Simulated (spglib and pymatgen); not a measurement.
**CsYSeCl2O3 structure problem**

The cell below is in an arbitrary setting: basis, origin, orientation and order of atoms are not standard.

```yaml
crystal:
  lattice:
    - [16.63295, 10.90152, -5.98351]
    - [18.51415, -3.94643, -3.41021]
    - [-17.18889, -5.60420, 1.89152]
  atoms:
    - { symbol: Cl, position: [0.58719, 0.96206, 0.89616] }
    - { symbol: Cl, position: [0.56789, 0.30096, 0.69706] }
    - { symbol: Cl, position: [0.69929, 0.43236, 0.45986] }
    - { symbol: Cl, position: [0.32029, 0.80096, 0.67006] }
    - { symbol: Cl, position: [0.45169, 0.93236, 0.43286] }
    - { symbol: Cl, position: [0.43239, 0.27126, 0.23376] }
    - { symbol: Cl, position: [0.39639, 0.77126, 0.01456] }
    - { symbol: Cl, position: [0.62319, 0.46206, 0.11536] }
    - { symbol: Cs, position: [0.97349, 0.82406, 0.68116] }
    - { symbol: Cs, position: [0.04609, 0.40926, 0.44876] }
    - { symbol: Cs, position: [0.96089, 0.32406, 0.77836] }
    - { symbol: Cs, position: [0.05869, 0.90926, 0.35156] }
    - { symbol: O, position: [0.18169, 0.96586, 0.82996] }
    - { symbol: O, position: [0.67329, 0.78686, 0.17116] }
    - { symbol: O, position: [0.69119, 0.11546, 0.51036] }
    - { symbol: O, position: [0.32839, 0.11786, 0.61956] }
    - { symbol: O, position: [0.34629, 0.44646, 0.95876] }
    - { symbol: O, position: [0.98329, 0.76746, 0.93316] }
    - { symbol: O, position: [0.19359, 0.61786, 0.01516] }
    - { symbol: O, position: [0.18669, 0.28686, 0.13956] }
    - { symbol: O, position: [0.83289, 0.94646, 0.99036] }
    - { symbol: O, position: [0.03629, 0.46586, 0.19676] }
    - { symbol: O, position: [0.83789, 0.26746, 0.29996] }
    - { symbol: O, position: [0.82599, 0.61546, 0.11476] }
    - { symbol: Se, position: [0.96929, 0.93776, 0.05286] }
    - { symbol: Se, position: [0.19249, 0.43776, 0.86146] }
    - { symbol: Se, position: [0.82709, 0.79556, 0.26846] }
    - { symbol: Se, position: [0.05029, 0.29556, 0.07706] }
    - { symbol: Y, position: [0.32419, 0.79086, 0.81126] }
    - { symbol: Y, position: [0.69539, 0.44246, 0.31866] }
    - { symbol: Y, position: [0.47579, 0.94246, 0.61446] }
    - { symbol: Y, position: [0.54379, 0.29086, 0.51546] }
```

Q: What is the symmetry of this crystal? Give space group, standard cell and sites.

A: Monoclinic, point group 2/m, Pearson symbol mP32; the primitive cell holds 32 atoms. Sites, in one of the equivalent choices of origin:

Space group P2₁/c (No. 14); a = 6.717 Å, b = 7.083 Å, c = 18.178 Å, α = 90.00°, β = 103.20°, γ = 90.00°

```tsv
atom	site	symmetry	x	y	z
Cs	4e	1	0.2437	0.7926	0.0549
Y	4e	1	0.1402	0.3258	0.2577
Se	4e	1	0.6384	0.3211	0.2073
Cl	4e	1	0.1262	0.3157	0.1103
Cl	4e	1	0.2320	0.3454	0.4084
O	4e	1	0.1773	0.6508	0.2561
O	4e	1	0.1826	0.0012	0.2652
O	4e	1	0.4933	0.3298	0.2725
```

Structure: Materials Project mp-555160, relaxed with DFT. Analysis: spglib and pymatgen, 0.01 Å.
